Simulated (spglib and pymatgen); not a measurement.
**Pr9Ga4: a form to analyse**

Pr$_{9}$Ga$_{4}$: tetragonal, a = 12.2052 Å, b = 12.2052 Å, c = 5.2063 Å, α = 90.00°, β = 90.00°, γ = 90.00°.

Problem. Give the spacings of the planes (-1 2 2) and (3 -1 3) and the angle between them.

Solution. d(-1 2 2) = 2.350 Å, d(3 -1 3) = 1.583 Å, angle between normals 45.7°; both lie in the zone [8 9 -5].

Problem. Give the spacings of the planes (0 3 -1) and (210) and the angle between them.

Solution. d(0 3 -1) = 3.206 Å, d(210) = 5.458 Å, angle between normals 69.4°; both lie in the zone [1 -2 -6].

Problem. Give the spacings of the planes (230) and (2 2 -1) and the angle between them.

Solution. d(230) = 3.385 Å, d(2 2 -1) = 3.322 Å, angle between normals 41.0°; both lie in the zone [-3 2 -2].

The structure is the DFT-relaxed one (GGA, GGA+U or r2SCAN) of Materials Project entry mp-1104052. By spglib and pymatgen, symprec 0.01 Å.
